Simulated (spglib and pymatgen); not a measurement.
Space group Pbcm (No. 57); a = 6.0420 Å, b = 6.9509 Å, c = 10.8214 Å, α = β = γ = 90.00°

| atom | site | symmetry | x | y | z |
|---|---|---|---|---|---|
| Ho | 4c | 2.. | 0.6094 | 0.2500 | 0.0000 |
| Ho | 4d | ..m | 0.1341 | 0.4723 | 0.2500 |
| Si | 4c | 2.. | 0.1147 | 0.2500 | 0.0000 |
| Se | 4d | ..m | 0.4290 | 0.1319 | 0.2500 |
| O | 8e | 1 | 0.2784 | 0.4322 | 0.0314 |
| O | 8e | 1 | 0.0524 | 0.7406 | 0.1210 |

Q: Decompose the zone-centre vibrations into irreducible representations and say which are IR or Raman active.

A: Point group mmm, 32 atoms in the primitive cell, 96 modes. Γ = 12Ag + 14B1g + 12B2g + 10B3g + 10Au + 12B1u + 14B2u + 12B3u. Acoustic: B1u + B2u + B3u. IR active: 11B1u + 13B2u + 11B3u. Raman active: 12Ag + 14B1g + 12B2g + 10B3g. Silent: 10Au. (Labels as in phonopy's character tables, standard setting.)

Q: Can this crystal be polar, piezoelectric or chiral, and how many independent tensor components has it?

A: 
* **Point group**: mmm
* **Centre of inversion**: yes
* **Chiral (Sohncke) group**: no
* **Spontaneous polarisation**: forbidden
* **Dielectric tensor**: 3 independent; non-zero ε11, ε22, ε33
* **Piezoelectric tensor**: all zero
* **Elastic tensor**: 9 independent; non-zero C11, C12, C13, C22, C23, C33, C44, C55, C66

(Cartesian frame: a along x, b in the xy plane; Voigt indices.)

The structure is the DFT-relaxed one (GGA, GGA+U or r2SCAN) of Materials Project entry mp-18584. By spglib and pymatgen, symprec 0.01 Å.
